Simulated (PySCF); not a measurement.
Gas-phase reaction: 3 Si(OH)₄ + 6 SiH = 3 (H₂SiO)₃ + O₃

Method: PySCF energies plus ideal-gas RRHO corrections (1 bar). † marks an energy on the PBE0/def2-TZVP geometry and frequencies; other levels use their own. 6-31G* has spherical d functions here. Open shells (unrestricted): SiH (multiplicity 2); the rest are closed-shell singlets. Spin-orbit splitting is ignored; it lowers the true energy and changes the entropy of SiH. B3LYP is the form with VWN-RPA correlation. (H₂SiO)₃: computed as isolated molecules; such fragments, hydroxides, amides, oligomers or adducts are transient or little studied in the gas. Strong static correlation: O₃.

| level | ΔH°(298 K), kJ |
|---|---|
| B3LYP/6-31G* | ? |
| HF/def2-TZVP† | -1279 |
| PBE/def2-TZVP† | -1638 |
| r2SCAN/def2-TZVP† | ? |
| LDA/def2-TZVP† | -1881 |

### Question
What belongs in the gaps?

### Answer

- B3LYP/6-31G*, ΔH°(298 K), kJ: -1646
- r2SCAN/def2-TZVP†, ΔH°(298 K), kJ: -1760
